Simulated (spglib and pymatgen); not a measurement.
# BaNa₂: one structure

BaNa₂: hexagonal, a = 7.3713 Å, b = 7.3713 Å, c = 11.9472 Å, α = 90.00°, β = 90.00°, γ = 120.00°.

Compute d for (121) and (-1 3 2) and their interplanar angle.

d(121) = 2.365 Å, d(-1 3 2) = 2.237 Å, angle between normals 38.0°; both lie in the zone [1 -3 5].

Compute d for (-1 3 3) and (-1 -1 3) and their interplanar angle.

d(-1 3 3) = 2.064 Å, d(-1 -1 3) = 2.705 Å, angle between normals 93.4°; both lie in the zone [301].

Compute d for (1 1 -2) and (-1 3 3) and their interplanar angle.

d(1 1 -2) = 3.137 Å, d(-1 3 3) = 2.064 Å, angle between normals 78.2°; both lie in the zone [9 -1 4].

Structure: Materials Project mp-11820, relaxed with DFT. (spglib and pymatgen; tolerance 0.01 Å.)
